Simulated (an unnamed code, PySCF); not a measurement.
Process, species as SMILES: CC(C)=O [propan-2-one] + 4 [H][H] (H2) -> 3 C (CH4) + O (H2O)
Structures are relaxed separately at B3LYP-D3(BJ)/def2-TZVP in the unnamed code.

Wanted: energy of full hydrogenation (enthalpy at 298 K, with B3LYP-D3(BJ) rigid-rotor harmonic-oscillator terms from PySCF), in kcal/mol. Correlated levels leave the core frozen unless marked. No spin-orbit coupling. No relativistic terms. CBS marks a two-point X^-3 extrapolation of the correlation energy; Hartree-Fock from the larger set. [CCSD(T)-MP2]/basis is that difference in the basis named.

From measured enthalpies of formation at 298 K: -59.6 kcal/mol (CC(C)=O -51.6, ATcT 1.112; [H][H] (H2) 0.0, ATcT 1.112; C (CH4) -17.8, ATcT 1.112; O (H2O) -57.8, ATcT 1.112). It holds spin-orbit effects, which the calculations lack, and core correlation, which the frozen-core levels lack.

```json
[
 {"level": "HF/STO-3G", "program": "unnamed code", "energy of full hydrogenation (kcal/mol)": "-73.0", "error against measurement": "-13.4"},
 {"level": "SVWN5/def2-TZVPD", "program": "unnamed code", "energy of full hydrogenation (kcal/mol)": "-61.2", "error against measurement": "-1.6"},
 {"level": "PBE-D3(BJ)/def2-TZVPD", "program": "unnamed code + dftd3", "energy of full hydrogenation (kcal/mol)": "-55.5", "error against measurement": "4.1"},
 {"level": "HSE06-D3(BJ)/def2-TZVPD", "program": "unnamed code + dftd3", "energy of full hydrogenation (kcal/mol)": "-61.3", "error against measurement": "-1.7"},
 {"level": "CCSD/aug-cc-pVDZ", "program": "unnamed code", "energy of full hydrogenation (kcal/mol)": "-63.7", "error against measurement": "-4.1"},
 {"level": "CCSD(T)/aug-cc-pVDZ", "program": "unnamed code", "energy of full hydrogenation (kcal/mol)": "-60.8", "error against measurement": "-1.2"},
 {"level": "RI-MP2/CBS(cc-pVTZ,cc-pVQZ)+[CCSD(T)-MP2]/cc-pVTZ", "program": "unnamed code", "energy of full hydrogenation (kcal/mol)": "-59.8", "error against measurement": "-0.2"}
]
```
